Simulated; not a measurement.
# Twisting the rings, from 4,4'-biphenylene with isocyanide ends, rings twisted by 0 degrees, between Ag (111) faces with adatoms

Wanted: G at twists from flat to perpendicular.

Main program and level: unnamed code; DFT PBE, plane waves, PAW; transmission of a junction between electrodes.

### Step 1. Starting point

The cell holds 71 atoms: 47 Ag, 14 C, 2 N and 8 H. Cell: a = 8.803 Å, b = 8.803 Å, c = 30.477 Å, α = 90.0°, β = 90.0°, γ = 60.0°. Electrodes: Ag (111) 3x3 face with an adatom; the apex atoms were set 16.436 Å apart; the free molecule is [C-]#[N+]c1ccc(-c2ccc([N+]#[C-])cc2)cc1. Regions: lower lead, 28 atoms (28 Ag); bridge, 24 atoms (14 C, 2 N and 8 H); upper lead, 19 atoms (19 Ag). The structure is stacked along c, and the current runs across the ab planes.

### Step 2. Transmission, twist 0 degree

The cell is now read as a scatterer between two semi-infinite leads, named by two sites one period apart. The scattering states in its self-consistent potential are matched to the leads' states at each energy. A mesh across the current samples the surface zone of the faces.

The input, input.yaml:

```yaml
crystal:
  lattice:
    - [8.8034794258, 0.0, 0.0]
    - [4.4017397129, 7.6240368244, 0.0]
    - [0.0, 0.0, 30.4768415071]
  atoms:
    - { symbol: Ag, position: [0.833333333, 0.833333333, 0.0] }
    - { symbol: Ag, position: [0.833333333, 0.166666667, 0.0] }
    - { symbol: Ag, position: [0.833333333, 0.5, 0.0] }
    - { symbol: Ag, position: [0.166666667, 0.833333333, 0.0] }
    - { symbol: Ag, position: [0.166666667, 0.166666667, 0.0] }
    - { symbol: Ag, position: [0.166666667, 0.5, 0.0] }
    - { symbol: Ag, position: [0.5, 0.833333333, 0.0] }
    - { symbol: Ag, position: [0.5, 0.166666667, 0.0] }
    - { symbol: Ag, position: [0.5, 0.5, 0.0] }
    - { symbol: Ag, position: [0.944444444, 0.944444444, 0.078617189] }
    - { symbol: Ag, position: [0.944444444, 0.277777778, 0.078617189] }
    - { symbol: Ag, position: [0.944444444, 0.611111111, 0.078617189] }
    - { symbol: Ag, position: [0.277777778, 0.944444444, 0.078617189] }
    - { symbol: Ag, position: [0.277777778, 0.277777778, 0.078617189] }
    - { symbol: Ag, position: [0.277777778, 0.611111111, 0.078617189] }
    - { symbol: Ag, position: [0.611111111, 0.944444444, 0.078617189] }
    - { symbol: Ag, position: [0.611111111, 0.277777778, 0.078617189] }
    - { symbol: Ag, position: [0.611111111, 0.611111111, 0.078617189] }
    - { symbol: Ag, position: [0.055555556, 0.055555556, 0.157234379] }
    - { symbol: Ag, position: [0.055555556, 0.388888889, 0.157234379] }
    - { symbol: Ag, position: [0.055555556, 0.722222222, 0.157234379] }
    - { symbol: Ag, position: [0.388888889, 0.055555556, 0.157234379] }
    - { symbol: Ag, position: [0.388888889, 0.388888889, 0.157234379] }
    - { symbol: Ag, position: [0.388888889, 0.722222222, 0.157234379] }
    - { symbol: Ag, position: [0.722222222, 0.055555556, 0.157234379] }
    - { symbol: Ag, position: [0.722222222, 0.388888889, 0.157234379] }
    - { symbol: Ag, position: [0.722222222, 0.722222222, 0.157234379] }
    - { symbol: Ag, position: [0.5, 0.5, 0.230348365] }
    - { symbol: C, position: [0.50000092, 0.499999959, 0.299961877] }
    - { symbol: "N", position: [0.500001428, 0.499999937, 0.338416512] }
    - { symbol: C, position: [0.500001908, 0.499999996, 0.383955992] }
    - { symbol: C, position: [0.65895665, 0.427029489, 0.406303983] }
    - { symbol: C, position: [0.658338343, 0.427372835, 0.452150438] }
    - { symbol: C, position: [0.500002815, 0.499998297, 0.475843314] }
    - { symbol: C, position: [0.34166679, 0.572625285, 0.452150607] }
    - { symbol: C, position: [0.341047623, 0.572970223, 0.40630416] }
    - { symbol: C, position: [0.500002903, 0.499996513, 0.5241567] }
    - { symbol: C, position: [0.658341814, 0.427308084, 0.54784956] }
    - { symbol: C, position: [0.65895362, 0.427087071, 0.593696012] }
    - { symbol: C, position: [0.500002172, 0.499996113, 0.616044009] }
    - { symbol: C, position: [0.34105118, 0.572904737, 0.593695856] }
    - { symbol: C, position: [0.341663691, 0.57268406, 0.547849416] }
    - { symbol: "N", position: [0.500001632, 0.499996954, 0.661583475] }
    - { symbol: C, position: [0.500001052, 0.499998038, 0.700038123] }
    - { symbol: H, position: [0.782191408, 0.370100648, 0.388448321] }
    - { symbol: H, position: [0.783149569, 0.368778475, 0.46948347] }
    - { symbol: H, position: [0.216855938, 0.631218823, 0.469483786] }
    - { symbol: H, position: [0.217812535, 0.629899315, 0.388448636] }
    - { symbol: H, position: [0.783008355, 0.371423319, 0.530516482] }
    - { symbol: H, position: [0.782146736, 0.370936026, 0.611551688] }
    - { symbol: H, position: [0.217857629, 0.629055705, 0.611551389] }
    - { symbol: H, position: [0.21699742, 0.628569212, 0.530516232] }
    - { symbol: Ag, position: [0.5, 0.5, 0.769651635] }
    - { symbol: Ag, position: [0.277777778, 0.277777778, 0.842765621] }
    - { symbol: Ag, position: [0.277777778, 0.611111111, 0.842765621] }
    - { symbol: Ag, position: [0.277777778, 0.944444444, 0.842765621] }
    - { symbol: Ag, position: [0.611111111, 0.277777778, 0.842765621] }
    - { symbol: Ag, position: [0.611111111, 0.611111111, 0.842765621] }
    - { symbol: Ag, position: [0.611111111, 0.944444444, 0.842765621] }
    - { symbol: Ag, position: [0.944444444, 0.277777778, 0.842765621] }
    - { symbol: Ag, position: [0.944444444, 0.611111111, 0.842765621] }
    - { symbol: Ag, position: [0.944444444, 0.944444444, 0.842765621] }
    - { symbol: Ag, position: [0.388888889, 0.388888889, 0.921382811] }
    - { symbol: Ag, position: [0.388888889, 0.722222222, 0.921382811] }
    - { symbol: Ag, position: [0.388888889, 0.055555556, 0.921382811] }
    - { symbol: Ag, position: [0.722222222, 0.388888889, 0.921382811] }
    - { symbol: Ag, position: [0.722222222, 0.722222222, 0.921382811] }
    - { symbol: Ag, position: [0.722222222, 0.055555556, 0.921382811] }
    - { symbol: Ag, position: [0.055555556, 0.388888889, 0.921382811] }
    - { symbol: Ag, position: [0.055555556, 0.722222222, 0.921382811] }
    - { symbol: Ag, position: [0.055555556, 0.055555556, 0.921382811] }
kpoints:
  mp_grid: { grid: [4, 4, 1] }
scf:
  occupations: { method: fermi_dirac, width: 0.1 }
hamiltonian:
  xc: pbe
output:
  transmission: { leads: [[62, 8]], e_range: [-0.7, 0.7], de: 0.035, kmesh: [4, 4] }
  dos: { projected: true, e_range: [-5, 4] }
  write_potential: true
  write_density: true
  volumetric_format: npy
```

Command:

```sh
$ dft run input.yaml --threads 16 --pin off --max-ram 61440MiB --backend cuda --events-out ev --progress --plain --runs-dir out --max-vram 78GiB
```

Numbers of over 12 decimals in the logs are rounded to 6 here.

Output:

```text
Engine: dft, aarch64-unknown-linux-gnu
Pseudopotentials: kind: paw
Pseudopotential: Ag, paw, valence charge 19, recommended cutoff 420 eV (normal), Ag.paw
Pseudopotential: C, paw, valence charge 4, recommended cutoff 420 eV (normal), C.paw
Pseudopotential: N, paw, valence charge 5, recommended cutoff 420 eV (normal), N.paw
Pseudopotential: H, paw, valence charge 1, recommended cutoff 420 eV (normal), H.paw
Functional definition: PBE
  parameter kappa = 0.804
  parameter beta = 0.066725
  exchange = pbe_x(kappa = kappa, mu = beta*pi^2/3)
  correlation = pbe_c(beta = beta)
[...]
Crystal: 71 atoms, lattice volume = 2045.546 Å³
Basis set: ecut = 420 eV, 39983 PW (Γ)
Bands: 581, of which v1, the nominal top of the filled ones, is band 484 counted from 1 (483 counted from 0)
Symmetry: 1 space group operations
Space group: P1 (ITA 1), of the structure as read, at distance tolerance 1.3e-4 Å
k-points: 10 of 16 (time reversal used)
Non-local potential: Ag, projectors of the file, l = 0: 3, l = 1: 2, l = 2: 2, l = 3: 1
Non-local potential: C, projectors of the file, l = 0: 2, l = 1: 2, l = 2: 1
Non-local potential: N, projectors of the file, l = 0: 2, l = 1: 2, l = 2: 1
Non-local potential: H, projectors of the file, l = 0: 2, l = 1: 1
PAW form: soft (Blöchl's): semilocal exchange-correlation on the pseudo side does not see the compensation charge
PAW one-centre angular grid: Ag, 590 points (default); XC on 64 Gauss nodes
PAW one-centre angular grid: C, 110 points (default); XC on 64 Gauss nodes
PAW one-centre angular grid: N, 110 points (default); XC on 64 Gauss nodes
PAW one-centre angular grid: H, 110 points (default); XC on 64 Gauss nodes
Initial density: superposition of atomic densities (neutral atoms: chi_scale 0, normalization atom), corrected by the library's trained network
Initial wavefunctions: pseudopotential atomic-orbital guess
[...]
Functional: x = pbe(κ = 0.804, μ = 0.219515), c = pbe(β = 0.066725)
SCF iter   1: F=—  HF=-361154.529751 eV  |F-HF|=—  |Δ(HF+E_count)|=         —  Δρ=2.47e-3  dr2=2.76e0  ethr=1.77e-3  ⟨swp⟩=6.0  Hψ=21914  notcnv=0  defer=337
preconditioner: auto → LDOS  [metal: Δε(μ)=0.162 eV  Ē_g=9.292 eV  σ=0.100 eV  W_gap=0.36  n_scr=472 (ndim 8)  ℏωp=20.0 eV  f_vac=0.471  D(μ)=15.37/eV (n_scr^D=64)  β→1.0]
SCF iter   2: F=—  HF=-361163.826710 eV  |F-HF|=—  |Δ(HF+E_count)|=    9.30e0  Δρ=2.69e-2  dr2=4.03e2  ethr=2.85e-4  ⟨swp⟩=3.0  Hψ=10052  notcnv=0  defer=663  recentre
SCF iter   3: F=—  HF=-361154.465554 eV  |F-HF|=—  |Δ(HF+E_count)|=    9.36e0  Δρ=2.00e-3  dr2=2.41e0  ethr=2.85e-4  ⟨swp⟩=3.0  Hψ=10078  notcnv=0  defer=558
SCF iter   4: F=—  HF=-361154.319662 eV  |F-HF|=—  |Δ(HF+E_count)|=   1.46e-1  Δρ=1.87e-3  dr2=1.98e0  ethr=2.50e-4  ⟨swp⟩=1.0  Hψ=6690  notcnv=0  defer=561
SCF iter   5: F=—  HF=-361154.157293 eV  |F-HF|=—  |Δ(HF+E_count)|=   1.62e-1  Δρ=1.56e-3  dr2=1.45e0  ethr=2.04e-4  ⟨swp⟩=1.9  Hψ=6717  notcnv=0  defer=587
SCF iter   6: F=—  HF=-361153.956941 eV  |F-HF|=—  |Δ(HF+E_count)|=   2.00e-1  Δρ=1.03e-3  dr2=4.09e-1  ethr=1.50e-4  ⟨swp⟩=2.5  Hψ=9521  notcnv=0  defer=591
[...]
SCF iter  13: F=—  HF=-361153.911300 eV  |F-HF|=—  |Δ(HF+E_count)|=   8.20e-5  Δρ=6.80e-6  dr2=1.79e-5  ethr=1.78e-8  ⟨swp⟩=1.0  Hψ=5173  notcnv=0  defer=600
SCF iter  14: F=—  HF=-361153.928034 eV  |F-HF|=—  |Δ(HF+E_count)|=   1.67e-2  Δρ=1.64e-6  dr2=1.46e-7  ethr=1.85e-9  ⟨swp⟩=2.0  Hψ=6609  notcnv=0  defer=593
SCF iter  15: F=-361153.928034 eV  HF=-361153.928034 eV  |F-HF|=8.84e-8  |Δ(HF+E_count)|=   4.37e-8  Δρ=8.29e-7  dr2=9.63e-8  ethr=1.03e-11  ⟨swp⟩=12.5  Hψ=20785  notcnv=0
SCF 1 converged in 15 iterations: F = -361153.928034 eV  dr2 = 9.63e-8
  greatest PAW one-centre occupation: 1.000 electrons in one spin orbital (limit 2), on the Ag atom at site 23 (counted from 0), in its partial waves of l = 0
transmission: 42 of 380 steps passed
transmission: 82 of 380 steps passed
[...]
transmission: 343 of 380 steps passed
[...]
SCF converged after 15 iterations
[...]
--- Transmission ---
  basis      : 583 plane waves across, 38 finite elements along
  points     : 10, standing for a mesh of 4 x 4
  on the GPU : 10 of these points
  filling    : by the input's occupations and mesh, since the crystals that have channels conduct as metals do. If one of these is a semiconductor, that mesh has misplaced its level
  energies   : 41 from -0.700000 to 0.700000 eV about the Fermi level, 0.035000 eV apart; the leads are filled to 0.000000 eV, and channels, transmission and decay are at 0.000000 eV
  crystal 0  : Ag9, at the sites [62, 8], period 2.3960 Å, over 11.98 Å; its Hamiltonian steps by up to 68.0 meV: too much for a lead, lay more layers or, if its atoms are ordered, name the step of that order
    offset         : up to 0.0000 Å between an atom of the period and one for which it stands
    filled         : 37.9 meV under the level at which it is neutral
    channels       : 7.687500e0 a spin
    conductance    : 8.8616e14 S/m² at 300 K; may be off by some 0.1 % by where its bands' edges are placed, 11.6 % from the k-mesh, 0.1 % from the distance to neutral
  junction   : crystal 0 to crystal 0, 0.50 to 28.58 Å
    transmission   : 1.924674e-2 a spin
    conductance    : 3.5241e12 S/m² at 300 K (3.7401e12 on every other point, 3.5669e12 on every other energy)
    error estimate : 1.2 % from the energy spacing and 9.2 % from band edges of the leads and from resonances (wavevectors taken as independent; lower de), 9.3 % from the k-mesh, 277.9 % from the steps of its leads' Hamiltonians or their offsets (lay more layers), 116.1 % from the distance to neutral
    resistance     : 2.8263e-1 Ω µm² beyond half of each lead's own
```

It took 2.4 min on 1 × NVIDIA GB200 with 16 threads of Arm Neoverse V2, shared host; peak memory 17 GiB.

In the SCF lines HF is the Harris–Foulkes energy and dr2 the Hartree energy of the density residual, in eV; the loop may stop once dr2 is under the threshold and the program's other checks hold. Hψ counts applications of the Hamiltonian.

This run has no spin polarisation although its electron count is odd.

This step gave:

| Quantity | Value |
| --- | --- |
| energy at zero smearing | -361153.6285 eV |
| transmission at the energy nearest the Fermi level, one spin | 0.01925 |
| step of the lead's Hamiltonian | 68 meV |
| conductance of the junction | 0.03053 G₀ |
| conductance of the bulk lead, a 3×3 cell, mean over the mesh | 7.676 G₀ |
| channels of the bulk lead, one spin, mean over the mesh | 7.688 |

Table of transmission, one spin by energy, zero at the Fermi level:

```csv
energy (eV),"transmission, one spin"
-0.700,1.4e-4
-0.630,1.8e-4
-0.560,2.4e-4
-0.490,3.3e-4
-0.420,5.0e-4
-0.350,7.5e-4
-0.315,9.7e-4
-0.245,0.00159
-0.175,0.00280
-0.105,0.00529
-0.035,0.0116
0.000,0.0192
0.035,0.0328
0.105,0.165
0.175,0.877
0.245,0.168
0.315,0.0707
0.350,0.0512
0.420,0.0333
0.490,0.0276
0.560,0.0260
0.630,0.0273
0.700,0.0306
```

Open channels of the lead, one spin against energy, zero at the Fermi level:

energy (eV), open channels of the lead, one spin and a bar from the least value:
```
   -0.700       5.69 
   -0.665       5.69 
   -0.595       5.69 
   -0.560       5.69 
   -0.490       6.06 ######
   -0.455       6.81 #################
   -0.420       6.81 #################
   -0.350       6.81 #################
   -0.315       7.56 ############################
   -0.280       7.56 ############################
   -0.210       7.69 ##############################
   -0.175       7.69 ##############################
   -0.105       7.69 ##############################
   -0.070       7.69 ##############################
   -0.035       7.69 ##############################
    0.000       7.69 ##############################
    0.035       7.69 ##############################
    0.070       7.69 ##############################
    0.105       7.69 ##############################
    0.175       7.69 ##############################
    0.210       7.69 ##############################
    0.280       7.69 ##############################
    0.315       7.06 #####################
    0.350       7.31 ########################
    0.420       7.31 ########################
    0.455       7.31 ########################
    0.490       7.31 ########################
    0.560       7.31 ########################
    0.595       7.31 ########################
    0.665       7.31 ########################
    0.700       7.31 ########################
```

The planar mean of the electrostatic potential energy, less the Fermi level by z:

| z (Å) | planar mean of the electrostatic potential energy, less the Fermi level (eV) |
| --- | --- |
| 0 | -12.0 |
| 1 | 0.369 |
| 2 | -8.77 |
| 3 | -5.57 |
| 4 | -2.30 |
| 5 | -10.8 |
| 6 | 2.23 |
| 7 | 2.36 |
| 8 | 3.54 |
| 9 | 2.45 |
| 10 | 2.41 |
| 11 | 2.46 |
| 12 | -0.0395 |
| 13 | 2.00 |
| 14 | -0.0457 |
| 15 | 1.97 |
| 16 | 0.537 |
| 17 | 0.927 |
| 18 | 0.234 |
| 19 | 1.31 |
| 20 | 2.01 |
| 21 | 2.53 |
| 22 | 3.45 |
| 23 | 2.72 |
| 24 | 2.68 |
| 25 | -3.96 |
| 26 | -9.65 |
| 27 | 0.476 |
| 28 | -11.7 |
| 29 | -0.801 |
| 30 | -7.64 |

By hand: the program gives 3.5241 × 10^12 S/m² over the cell's cross-section of 67.12 Å² = 6.712 × 10^-19 m², so one cell conducts 2.365 × 10^-6 S. Divided by G0 = 2e²/h = 7.748 × 10^-5 S this is 0.0305 G0, a resistance of 423 kΩ.

The conductance is 0.0305 G₀; the transmission at the nearest energy alone would give 0.0192 G₀, so T(E) varies within the thermal window. The value hangs on where a semilocal functional puts the molecule's levels, which is known only roughly. The lead's Hamiltonian steps by 68.0 meV, which the program calls too much for a lead. The largest term of the program's error estimate is 278 %, from the steps of its leads' Hamiltonians or their offsets.

(Continued in part 2 of 3.)

[Logs are printed without paths, hosts, clocks, repeated set-up lines and the standing remarks that a program may print on its own settings, such as how far it seeks lower states.]

[Hosts, paths, dates, database ids (printed as entryN), source tags and the programs' standing remarks are cut or masked in the printed files.]
